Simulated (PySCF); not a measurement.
ReO2F, SMILES [O]=[Re](=[O])[F] (connectivity only; charge and spin as stated), neutral, multiplicity 3. Coordinates come from a PBE-D3(BJ)/def2-TZVP optimisation. The multiplicity is an assumed one; other spin states were not compared. The def2 effective core potentials stand for the cores of Re; spin–orbit coupling is left out.

All values below come from PBE-D3(BJ)/def2-TZVP (PySCF 2.14.0).

Harmonic wavenumbers (cm⁻¹): 101, 161, 287, 649, 940, 998. Rotational constants (GHz): 7.012, 5.602, 3.114; symmetry number 2.

### Question
Work out the zero-point energy and the ideal-gas rigid-rotor harmonic-oscillator thermochemistry at 298.15 K and 1 atm.

### Answer
ZPE = ½ Σ hcν = ½ × 3137 cm⁻¹ = 18.76 kJ/mol. H − E(el) = 33.96 kJ/mol. Entropy in J/(mol K): translation 176.95, rotation 100.42, vibration 33.69, spin 9.13, total 320.19. G − E(el) = -61.50 kJ/mol. Cp = 63.77 J/(mol K). Modes under 150 cm⁻¹ make the vibrational entropy uncertain.
